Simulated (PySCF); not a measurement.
Gas-phase reaction: 3 AlH(CH₃)₂ ⇌ 3 AlCH₃ + 5 H + C₃H₇ (i-propyl)

Energies from PySCF, thermal terms from the rigid-rotor harmonic-oscillator model, ideal gas at 1 bar. † marks an energy on the PBE0/def2-TZVP geometry and frequencies; other levels use their own. MP2 freezes the core. Open shells (unrestricted): H (multiplicity 2), C₃H₇ (i-propyl) (multiplicity 2); the rest are closed-shell singlets. AlH(CH₃)₂, AlCH₃: computed as isolated molecules; such fragments, hydroxides, amides, oligomers or adducts are transient or little studied in the gas. MP2 isn't extrapolated to the basis-set limit.

PBE0/def2-TZVP gives ΔH°(298 K) = 1657 kJ.

### Question
What do MP2/def2-TZVPP†, HF/def2-TZVP†, LDA/def2-TZVP† give?

### Answer
MP2/def2-TZVPP†: 1682 kJ; HF/def2-TZVP†: 1369 kJ; LDA/def2-TZVP†: 1808 kJ. For scale, ΔH°(298 K) is 1657 kJ at this level, 1699 kJ at ωB97M-V/def2-TZVP†, and runs from 1336 to 1808 kJ over the 18 levels computed († marks an energy on the PBE0/def2-TZVP geometry).
